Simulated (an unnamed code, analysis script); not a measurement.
## SrMn2P2: turning one moment

How well does a Heisenberg term describe SrMn2P2? One moment is turned under a constraint.

Method: PBEsol, PAW set soft_1 (files made for PBE), in the unnamed code.

Report form: the programs' logs are mostly left out.

### 1. The starting structure

It takes space group P-3m1 (No. 164, trigonal). Conventional cell: a = 3.852 Å, b = 3.852 Å, c = 7.126 Å, α = 90.00°, β = 90.00°, γ = 120.00°. Nearest to Sr lie 6 P at 3.06 Å. Mn has 4 P at 2.27 to 2.32 Å nearest. Nearest to P lie 4 Mn at 2.27 to 2.32 Å and 3 Sr at 3.06 Å. Farther neighbours are not listed.

The cell comes from the Materials Project, a database of computed structures, and the real compound, where it exists, may take another one.

The cell of this run holds 5 atoms, 2 of them with a starting moment; values «a cell» refer to the cell of the run in question.

### 2. Collinear start 1: ferro ++

The order that a run ends on hangs on its start, so several orders are typed and the lowest is carried on.

File input.yaml:

```yaml
crystal:
  lattice:
    - [3.8517263772, 0.0, 0.0]
    - [-1.9258631886, 3.3356928911, 0.0]
    - [0.0, 0.0, 7.125747]
  atoms:
    - { symbol: Sr, position: [0.0, 0.0, 0.0] }
    - { symbol: Mn, position: [0.66666667, 0.33333333, 0.387774], spin: 3.5 }
    - { symbol: Mn, position: [0.33333333, 0.66666667, 0.612226], spin: 3.5 }
    - { symbol: P, position: [0.66666667, 0.33333333, 0.705941] }
    - { symbol: P, position: [0.33333333, 0.66666667, 0.294059] }
magnetization:
  spin_polarized: true
kpoints:
  mp_grid: { grid: [8, 8, 4] }
hamiltonian:
  xc: pbesol
  pseudopotentials: { kind: paw, paw: { folder: soft_1 }, xc_functional: pbe }
scf:
  occupations: { method: fermi_dirac, width: 0.05 }
  max_iter: 120
  convergence: { dr2_threshold: 1.0e-08 }
  lower_state_search: "off"
output:
  write_density: true
  write_potential: true
  elf: true
  volumetric_format: npy
```

Launch:

```sh
$ dft run input.yaml --threads 4 --pin off --max-ram 8192MiB --backend cpu --events-out ev --progress --plain --runs-dir out
```

Wall time 5.9 s (4 threads of Arm Neoverse V1, shared host); peak memory 0.48 GiB; 22 s of CPU time.

It ends ferromagnetic, with 1.92 μB on the largest site.

### 3. Collinear start 2: antiferro +-

The density is converged from the given moments; the state reached depends on that start.

input.yaml, the sections that differ from step 2:

```yaml
crystal:
  lattice:
    - [3.8517263772, 0.0, 0.0]
    - [-1.9258631886, 3.3356928911, 0.0]
    - [0.0, 0.0, 7.125747]
  atoms:
    - { symbol: Sr, position: [0.0, 0.0, 0.0] }
    - { symbol: Mn, position: [0.66666667, 0.33333333, 0.387774], spin: 3.5 }
    - { symbol: Mn, position: [0.33333333, 0.66666667, 0.612226], spin: -3.5 }
    - { symbol: P, position: [0.66666667, 0.33333333, 0.705941] }
    - { symbol: P, position: [0.33333333, 0.66666667, 0.294059] }
# magnetization, kpoints, hamiltonian, scf: as in step 2
# output: removed
```

Elapsed: 7.3 s, on 4 threads; peak memory 0.45 GiB; 28 s of CPU time.

It ends antiferromagnetic, with 2.47 μB on the largest site.

Between step 2 and this run (antiferromagnetic and initial order antiferro +-) the value for the largest spin moment in the atom's sphere moves from 1.92 μB to 2.47 μB (+28 %).

### 4. Which start is lowest

```csv
typed order,atoms,final state,energy (meV/atom),largest moment (μB)
ferro ++,5,ferromagnetic,17.35,1.92
antiferro +-,5,antiferromagnetic,0.00,2.47
```

The session goes on from the lowest state with moments found, typed antiferro +-.

Spin moment in the atom's sphere by atom:

```csv
atom,spin moment in the atom's sphere (μB)
Sr1,0.00
Mn2,2.47
Mn3,-2.47
P4,0.02
P5,-0.02
```

Tables count atoms from 1; parts of the log count from 0.

### 5. Mesh refined

Levels at the Fermi energy are partly filled, so moments and energy differences can hang on the k-mesh, and the state is solved again on a denser one.

input.yaml, the sections that differ from step 3:

```yaml
crystal:
  lattice:
    - [3.8517263772, 0.0, 0.0]
    - [-1.9258631886, 3.3356928911, 0.0]
    - [0.0, 0.0, 7.125747]
  atoms:
    - { symbol: Sr, position: [0.0, 0.0, 0.0] }
    - { symbol: Mn, position: [0.66666667, 0.33333333, 0.387774], spin: 2.47 }
    - { symbol: Mn, position: [0.33333333, 0.66666667, 0.612226], spin: -2.47 }
    - { symbol: P, position: [0.66666667, 0.33333333, 0.705941] }
    - { symbol: P, position: [0.33333333, 0.66666667, 0.294059] }
kpoints:
  mp_grid: { grid: [12, 12, 6] }
basis:
  ecutwfc: 420.0
checkpoint:
  read: start
  write: ck
  compress: false
  write_wavefunctions: false
  write_every: 100000
# magnetization, hamiltonian, scf: as in step 3
```

The job ended after 14 s (4 threads; peak memory 0.67 GiB).

Spin moment in the atom's sphere by atom:

```csv
atom,spin moment in the atom's sphere (μB)
Sr1,0.00
Mn2,2.47
Mn3,-2.47
P4,0.02
P5,-0.02
```

The run ends antiferromagnetic, with a net moment of 0 μB a cell.

### 6. Turned states in one run

A canted state is in general not stationary, so a lock holds the direction of each moment by a field that the run finds for itself, with a floor under its size so that it cannot collapse. One batch solves all states on one mesh, so that their energies can be subtracted.

The input counts atoms from 0. Atom 2 (Mn) is the turned one, and with it all its lattice images.

The runs on spinors take the mesh 11×11×5.

input.yaml, the sections that differ from step 5:

```yaml
crystal:
  lattice:
    - [3.8517263772, 0.0, 0.0]
    - [-1.9258631886, 3.3356928911, 0.0]
    - [0.0, 0.0, 7.125747]
  atoms:
    - { symbol: Sr, position: [0.0, 0.0, 0.0] }
    - { symbol: Mn, position: [0.66666667, 0.33333333, 0.387774], spin: 2.47, spin_axis: [0.0, 0.0, 1.0] }
    - { symbol: Mn, position: [0.33333333, 0.66666667, 0.612226], spin: 2.47, spin_axis: [0.0, 0.0, -1.0] }
    - { symbol: P, position: [0.66666667, 0.33333333, 0.705941] }
    - { symbol: P, position: [0.33333333, 0.66666667, 0.294059] }
kpoints:
  mp_grid: { grid: [11, 11, 5] }
magnetization:
  noncollinear: true
magnetic_configurations:
  lock: { kind: ray, floor_fraction: 0.25 }
  seed: rotate
  angular_fan:
    site: 2
    rotation_axis: [0, 1, 0]
    angles_deg: [0, 30, 60, 90, 135, 180]
# hamiltonian, scf, basis: as in step 5
# checkpoint: removed
```

Wall time 38 min (4 threads); peak memory 4.1 GiB; 2.6 h of CPU time.

The batch gives an energy and a set of moments for each member that converges.

A side run below starts from the input of a single locked state, not from the batch.

### 7. A run with settings changed

A test of how the program answers to a changed input.

File input.yaml:

```yaml
crystal:
  lattice:
    - [3.8517263772, 0.0, 0.0]
    - [-1.9258631886, 3.3356928911, 0.0]
    - [0.0, 0.0, 7.125747]
  atoms:
    - { symbol: Sr, position: [0.0, 0.0, 0.0] }
    - { symbol: Mn, position: [0.66666667, 0.33333333, 0.387774], spin: 2.47, spin_axis: [0.0, 0.0, 1.0] }
    - { symbol: Mn, position: [0.33333333, 0.66666667, 0.612226], spin: 2.47, spin_axis: [-0.500011, 0.0, -0.866019] }
    - { symbol: P, position: [0.66666667, 0.33333333, 0.705941] }
    - { symbol: P, position: [0.33333333, 0.66666667, 0.294059] }
kpoints:
  mp_grid: { grid: [11, 11, 5] }
hamiltonian:
  xc: pbesol
  pseudopotentials: { kind: paw, paw: { folder: soft_1 }, xc_functional: pbe }
scf:
  occupations: { method: fermi_dirac, width: 0.05 }
  max_iter: 100
  convergence: { dr2_threshold: 1.0e-08 }
  lower_state_search: "off"
basis:
  ecutwfc: 420.0
magnetization:
  noncollinear: true
  spin_locking: { lock_directions: true, lock_magnetization: hard }
  initial_magnetization: 2.0
```

Wall time 0.02 s (4 threads); peak memory 0.032 GiB.

The run ended with an error.

The program's message: “Error: 2 input errors — fix all and re-run”

The change that led to it: magnetization.

### 8. Reading the batch

All numbers here come from the batch. Energies are free energies plus the run's first-order correction to the targets, less the reference.

```csv
angle (°),energy (meV a cell),turned moment (μB)
0,0.00,2.474
30,12.36,2.418
60,42.29,2.275
90,70.66,2.134
135,87.82,1.976
180,86.81,1.932
```

A fit E(θ) = A (1 − cos θ) + B sin²θ to the 3 turned states whose moment kept its size within 15 % gives A = 43.4 meV and B = 27.3 meV, with an r.m.s. miss of 0.18 meV. A > 0 favours the reference's alignment.

### 9. Results

- energy at 180°: 86.8 meV a cell
- turned moment: 2.47 μB at 0°, 1.93 μB at 180°
- bilinear term A: 43.4 meV
- biquadratic term B: 27.3 meV

In words: Every turn costs energy, 86.8 meV a cell at 180°, so the antiferromagnetic reference is stable against this one rotation; no orders other than those typed and the 180° state were run. The turned moment goes from 2.47 to 1.93 μB, so its size depends on the angle, which a model of rigid spins leaves out. The biquadratic term is 63 % of the bilinear one, so a Heisenberg term alone is not enough; B > 0 favours collinear states. With two magnetic atoms a cell and E = −Σ J e·e over ordered pairs, the couplings of one atom to all images of the other sum to -21.7 meV. Spin–orbit coupling is switched off, and couplings of the turned atom to its own lattice images don't enter, since these turn with it. Energies are free energies at a smearing of 0.05 eV, and with partly filled levels differences shift, at times strongly, as the smearing goes to zero. In doubt: the program's search for lower states was switched off, so a lower magnetic state than those reached may exist.

[Logs and program files are shortened in this print: banners, set-up blocks, solver, clock and traceback lines can be left out without a mark of their own.]

[Logs are printed without paths, hosts, clocks, repeated set-up lines and the standing remarks that a program may print on its own settings, such as how far it seeks lower states.]

[Hosts, paths, dates, database ids (printed as entryN), source tags and the programs' standing remarks are cut or masked in the printed files.]
